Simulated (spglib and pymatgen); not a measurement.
## Ag₂HgI₄: a form to analyse

Given:

```
Ag2HgI4
1.0
   -3.21295     3.21295     6.45975
    3.21295    -3.21295     6.45975
    3.21295     3.21295    -6.45975
Ag Hg I
2 1 4
Direct
  0.25000   0.75000   0.50000
  0.50000   0.50000   0.00000
  0.00000   0.00000   0.00000
  0.63146   0.13227   0.02843
  0.86773   0.89616   0.49919
  0.10384   0.60303   0.97157
  0.39697   0.36854   0.50081
```

Question: Reduce this cell to its standard setting and name the space group.

Answer: Tetragonal, point group -4, Pearson symbol tI14; the primitive cell holds 7 atoms. Sites, in one of the equivalent choices of origin:

Space group I-4 (No. 82); a = 6.426 Å, b = 6.426 Å, c = 12.919 Å, α = 90.00°, β = 90.00°, γ = 90.00°

| atom | site | symmetry | x | y | z |
|---|---|---|---|---|---|
| Ag | 2d | -4.. | 0.5000 | 0.0000 | 0.2500 |
| Ag | 2b | -4.. | 0.0000 | 0.0000 | 0.5000 |
| Hg | 2a | -4.. | 0.0000 | 0.0000 | 0.0000 |
| I | 8g | 1 | 0.2362 | 0.2646 | 0.1323 |

Structure: Materials Project mp-23485, relaxed with DFT. Worked out with spglib and pymatgen to 0.01 Å.
